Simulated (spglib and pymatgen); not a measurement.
**K5Te3: one structure**

A powder of K5Te3 is tetragonal.

Simulated powder pattern, Cu Kα, λ = 1.54184 Å (kinematic, ideal powder, no thermal factors, no anomalous dispersion; the 18 strongest lines at most, above 1 %, up to 2θ = 90°):

```csv
2θ (°),I/Imax (%)
18.22,27
19.96,88
20.40,75
27.15,49
27.74,18
29.00,94
30.15,100
30.68,73
33.39,24
37.86,67
38.30,49
39.44,39
50.48,22
50.59,23
55.13,28
55.68,19
55.97,22
56.01,37
```

Problem. What lattice and cell parameters give these lines?

Solution. Centring I, a = 13.770 Å, b = 13.770 Å, c = 6.432 Å, α = 90.00°, β = 90.00°, γ = 90.00°. Lines: 18.22° (220), 19.96° (211)+(121), 20.40° (130)+(310), 27.15° (231)+(321), 27.74° (002), 29.00° (420)+(240), 30.15° (141)+(411), 30.68° (202), 33.39° (222), 37.86° (521)+(251), 38.30° (402), 39.44° (332), 50.48° (370)+(730), 50.59° (413)+(143), 55.13° (172)+(712), 55.68° (811)+(181), 55.97° (253)+(523), 56.01° (642)+(462). The structure behind the pattern has space group I4/m (No. 87); the lines alone need not fix it.

Structure: Materials Project mp-644, relaxed with DFT. Worked out with spglib and pymatgen to 0.01 Å.
